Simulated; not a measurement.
A self-consistent single point of CsMgCl3 (P6_3/mmc, 10 atoms in the cell) with the unnamed code.

Method of the run: PBEsol, default PAW files made with PBE (plane waves; the unnamed code).

```xyz
10
Lattice="7.4601 0.0000 0.0000 -3.7301 6.4607 0.0000 0.0000 0.0000 6.3736" Properties=species:S:1:pos:R:3 pbc="T T T"
Cs     0.0000     4.3071     4.7802
Cs     3.7301     2.1535     1.5934
Mg     0.0000     0.0000     0.0000
Mg     0.0000     0.0000     3.1868
Cl     0.0000     1.8891     1.5934
Cl     2.0941     5.5161     1.5934
Cl    -2.0941     5.5161     1.5934
Cl     3.7301     4.5716     4.7802
Cl     1.6360     0.9445     4.7802
Cl     5.8241     0.9445     4.7802
```

Reference input (self-consistent single point, DFT, r2SCAN, plane waves, default PAW files made with PBE): kpoints.mp_grid.grid = 3 3 3; hamiltonian.xc = r2scan; hamiltonian.pseudopotentials = {kind: paw} (the program's default PAW files); scf.occupations.method = fermi_dirac; scf.occupations.width = 0.05 eV. This run's input differs from it in these lines:

Input for the unnamed code:
```diff
@@ -20,3 +20,3 @@
 hamiltonian:
-  xc: r2scan
+  xc: pbesol
   pseudopotentials: { kind: paw }
```

The program printed (abridged):

```
SCF iter   1: F=—  HF=-21380.144267 eV  |F-HF|=—  |Δ(HF+E_count)|=         —  Δρ=3.01e-3  dr2=3.77e-2  ethr=1.77e-3  ⟨swp⟩=11.0  Hψ=1457  notcnv=0
all-band conjugate gradients solve this SCF's bands
preconditioner: auto → Resta (q_TF=auto, 2.180 Å⁻¹)
SCF iter   2: F=—  HF=-21380.130745 eV  |F-HF|=—  |Δ(HF+E_count)|=   1.35e-2  Δρ=1.16e-3  dr2=5.04e-3  ethr=4.71e-5  ⟨swp⟩=2.0  Hψ=492  notcnv=0  defer=6
   [... lines left out ...]
SCF iter   4: F=—  HF=-21380.130330 eV  |F-HF|=—  |Δ(HF+E_count)|=   1.40e-4  Δρ=7.80e-5  dr2=2.90e-5  ethr=2.81e-7  ⟨swp⟩=2.0  Hψ=448  notcnv=0  defer=6
SCF iter   5: F=—  HF=-21380.130274 eV  |F-HF|=—  |Δ(HF+E_count)|=   5.61e-5  Δρ=1.94e-5  dr2=1.29e-6  ethr=3.62e-8  ⟨swp⟩=2.0  Hψ=412  notcnv=0  defer=6
SCF iter   6: F=—  HF=-21380.130277 eV  |F-HF|=—  |Δ(HF+E_count)|=   3.28e-6  Δρ=5.39e-6  dr2=1.15e-7  ethr=1.25e-10  ⟨swp⟩=13.3  Hψ=1612  notcnv=0
SCF iter   7: F=-21380.130277 eV  HF=-21380.130277 eV  |F-HF|=6.50e-9  |Δ(HF+E_count)|=   2.11e-7  Δρ=1.38e-6  dr2=1.26e-8  ethr=1.25e-10  ⟨swp⟩=5.0  Hψ=1148  notcnv=0
SCF 1 converged in 7 iterations: F = -21380.130277 eV  dr2 = 1.26e-8
Free energy (F): -21380.130277 eV
Internal energy: -21380.130277 eV  (E = F + TS)
E sigma→0 (E₀):  -21380.130277 eV
Fermi energy:    4.165137 eV
--- Forces (eV/Å), atoms counted from 1 ---
  atom   1  Cs     0.00000000     0.00000000     0.00000000
  atom   2  Cs     0.00000000    -0.00000000     0.00000000
  atom   3  Mg     0.00000000    -0.00000000     0.00000000
  atom   4  Mg     0.00000000    -0.00000000     0.00000000
  atom   5  Cl     0.00000000     0.50248954     0.00000000
  atom   6  Cl    -0.43516871    -0.25124477     0.00000000
  atom   7  Cl     0.43516871    -0.25124477     0.00000000
  atom   8  Cl     0.00000000    -0.50248954     0.00000000
  atom   9  Cl     0.43516871     0.25124477     0.00000000
  atom  10  Cl    -0.43516871     0.25124477     0.00000000
--- Stress (GPa, compression-positive) ---
        0.314421      -0.000000       0.000000
        0.000000       0.314421       0.000000
        0.000000       0.000000      -0.906200
  P = ⅓ Tr σ = -0.0925 GPa (-0.925 kbar)
  The stress holds the Pulay correction. Without it, at fixed plane waves, as pw.x and ABINIT print it: P = -0.0942 GPa
```

The run converged in 7 iterations. Against the reference run the pressure goes from 0.28 to -0.09 GPa, the largest force goes from 0.596 to 0.502 eV/Å and the gap on the mesh goes from 5.827 to 4.906 eV. The full log also holds: “WARN basis.ecutwfc = 420 eV, the default”.

The starting cell was generated: these elements placed on a structure prototype, without a prior relaxation; it need not be a known phase or ordering of this composition. The unnamed code's pressure includes its estimate of the finite-basis (Pulay) stress.
